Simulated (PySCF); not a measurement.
Gas-phase reaction: F₂ + 2 FO = 2 F₂O

Method: PySCF energies (xtb for GFN2) plus ideal-gas RRHO corrections (1 bar). Table values come from the NASA 1993 polynomials. † marks an energy on the PBE0/def2-TZVP geometry and frequencies; other levels use their own. 6-31G* has spherical d functions here. Open shells (unrestricted): FO (multiplicity 2); the rest are closed-shell singlets. GFN2 has no spin-polarisation term. Spin-orbit splitting is ignored; it lowers the true energy and changes the entropy of FO. B3LYP is the form with VWN-RPA correlation. The table's entry may be an old estimate for FO, F₂O (not checked at source).

| level | ΔH°(298 K), kJ |
|---|---|
| table | -168.5 |
| B3LYP/6-31G* | ___ |
| B3LYP/def2-TZVP† | ___ |
| GFN2-xTB | ___ |
| PBE/def2-SVP | -200.4 |
| PBE/def2-TZVP† | -200.8 |
| PBE0/def2-TZVP | ___ |
| LDA/def2-TZVP† | -284.7 |

Q: What belongs in the gaps?

A: 
- B3LYP/6-31G*, ΔH°(298 K), kJ: -158.6
- B3LYP/def2-TZVP†, ΔH°(298 K), kJ: -156.2
- GFN2-xTB, ΔH°(298 K), kJ: -412.3
- PBE0/def2-TZVP, ΔH°(298 K), kJ: -161.7
